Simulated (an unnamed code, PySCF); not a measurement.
Reaction (SMILES): [CH2-][Si](C)(C)C -> CC(C)(C)[SiH2-]
Structures are relaxed separately at B3LYP-D3(BJ)/def2-TZVP in the unnamed code, one conformer each, not searched for the lowest. Frequencies are from the unnamed code or PySCF.

Property: isomerisation energy (enthalpy at 298 K, with B3LYP-D3(BJ) rigid-rotor harmonic-oscillator terms), in kcal/mol. Valence correlation only, unless marked. No spin-orbit coupling. Non-relativistic. Anions need diffuse functions: aug- sets have them; def2-D sets add few; the other sets have none. Basis-set limits of correlation are two-point, X^-3; Hartree-Fock from the larger set. [CCSD(T)-MP2]/basis is that difference in the basis named.

```
level                                                                             program  isomerisation energy (kcal/mol)
-------------------------------------------------------------------------  --------------  -------------------------------
BLYP-D4/def2-TZVPD                                                        unnamed + dftd4                             11.0
revPBE-D3(BJ)/def2-TZVPD                                                  unnamed + dftd3                             10.0
revPBE-D4/def2-TZVPD                                                      unnamed + dftd4                              7.4
r2SCAN-D3(BJ)/def2-TZVPD                                                  unnamed + dftd3                              ___
B3LYP-D3(BJ)/def2-TZVPD                                                   unnamed + dftd3                             11.9
PBE0/def2-QZVPP                                                                   unnamed                             11.5
BHLYP/def2-TZVPD                                                                  unnamed                             13.0
LC-wPBE-D4/def2-TZVPD                                                     unnamed + dftd4                             11.4
LC-wPBE/def2-TZVPD                                                                unnamed                             12.8
wB97X-V/def2-TZVPD                                                                unnamed                             10.8
B2GP-PLYP/def2-TZVPD                                                              unnamed                             13.2
B2PLYP-D3(BJ)/def2-TZVPD                                                  unnamed + dftd3                              ___
CCSD/6-31G*                                                                       unnamed                              ___
RI-MP2/CBS(aug-cc-pV(T+d)Z,aug-cc-pV(Q+d)Z)+[CCSD(T)-MP2]/aug-cc-pV(T+d)Z         unnamed                             13.2
```

Some entries are withheld; supply them.


- r2SCAN-D3(BJ)/def2-TZVPD, isomerisation energy (kcal/mol): 13.3
- B2PLYP-D3(BJ)/def2-TZVPD, isomerisation energy (kcal/mol): 12.7
- CCSD/6-31G*, isomerisation energy (kcal/mol): -5.3
